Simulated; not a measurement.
Potential energy curve for NH, singlet (an excited spin state: the ground state is a triplet).

Computed with: RHF/cc-pVTZ; RMP2 = MP2 on RHF/cc-pVTZ, frozen core; CASSCF(6,5)/cc-pVTZ; MRCISD+Q = unnamed code with FIC MRCISD+Q on CASSCF(6,5)/cc-pVTZ, frozen core; NEVPT2 = unnamed code with SC NEVPT2 on CASSCF(6,5)/cc-pVTZ, frozen core; NEVPT4(SD) = unnamed code with FIC NEVPT4(SD) on CASSCF(6,5)/cc-pVTZ, frozen core; RKS-BLYP = restricted BLYP/cc-pVTZ; RKS-PBE0 = restricted PBE0/cc-pVTZ; RKS-PBE = unnamed code with restricted PBE/cc-pVTZ; FCI = full CI/cc-pVTZ, frozen core.

All curves are set to zero at 1.03 Å and compared with full CI in the same basis at 1.03, 1.07, 1.11, 1.14, 1.22, 1.29, 1.39, 1.50, 1.62, 1.82, 1.99, 2.26, 2.55, 2.97, 3.45 Å.

**Question.** Order the methods by the spread of their error (largest minus smallest) over these points.

**Answer.** NEVPT4(SD) has the smallest spread and RHF the largest. In order (kcal/mol): NEVPT4(SD) 0.52, MRCISD+Q 0.61, NEVPT2 1.13, CASSCF(6,5) 14.41, RMP2 35.69, RKS-BLYP 36.06, RKS-PBE 39.70, RKS-PBE0 58.27, RHF 103.01.

Errors against full CI at some of the points (kcal/mol):

```json
[
 {"method": "NEVPT4(SD)", "1.29 Å": "-0.1", "1.50 Å": "-0.1", "1.99 Å": "-0.2", "2.55 Å": "-0.5", "3.45 Å": "-0.1"},
 {"method": "MRCISD+Q", "1.29 Å": "0.1", "1.50 Å": "0.1", "1.99 Å": "-0.1", "2.55 Å": "-0.4", "3.45 Å": "-0.1"},
 {"method": "NEVPT2", "1.29 Å": "-0.6", "1.50 Å": "-0.6", "1.99 Å": "-0.7", "2.55 Å": "-1.0", "3.45 Å": "-0.8"},
 {"method": "CASSCF(6,5)", "1.29 Å": "-2.1", "1.50 Å": "-4.6", "1.99 Å": "-10.5", "2.55 Å": "-13.7", "3.45 Å": "-14.3"},
 {"method": "RMP2", "1.29 Å": "2.1", "1.50 Å": "5.0", "1.99 Å": "16.5", "2.55 Å": "31.3", "3.45 Å": "30.7"},
 {"method": "RKS-BLYP", "1.29 Å": "-2.8", "1.50 Å": "-4.0", "1.99 Å": "0.8", "2.55 Å": "14.9", "3.45 Å": "32.1"},
 {"method": "RKS-PBE", "1.29 Å": "-2.6", "1.50 Å": "-3.1", "1.99 Å": "3.2", "2.55 Å": "18.5", "3.45 Å": "36.6"},
 {"method": "RKS-PBE0", "1.29 Å": "0.4", "1.50 Å": "2.3", "1.99 Å": "13.8", "2.55 Å": "34.2", "3.45 Å": "58.2"},
 {"method": "RHF", "1.29 Å": "5.9", "1.50 Å": "12.1", "1.99 Å": "33.1", "2.55 Å": "63.9", "3.45 Å": "103.0"}
]
```

The restricted form behind RHF, RMP2, RKS-BLYP, RKS-PBE0, RKS-PBE keeps the bonding electrons paired and can't separate into open-shell fragments. The T1 diagnostic of CCSD on the restricted reference of RMP2 exceeds 0.045 at 2.55 to 3.45 Å. Also computed but left out beside FCI, since their determinant holds another spin at the minimum (<S²> over 0.7 above the pure value): UHF, UMP2, UCCSD, UCCSD(T), UKS-BLYP, UKS-PBE0, UKS-PBE, UKS-B3LYP/6-31G*, UHF/STO-3G, UKS-LDA (SVWN5)/6-31G*, UHF/3-21G.
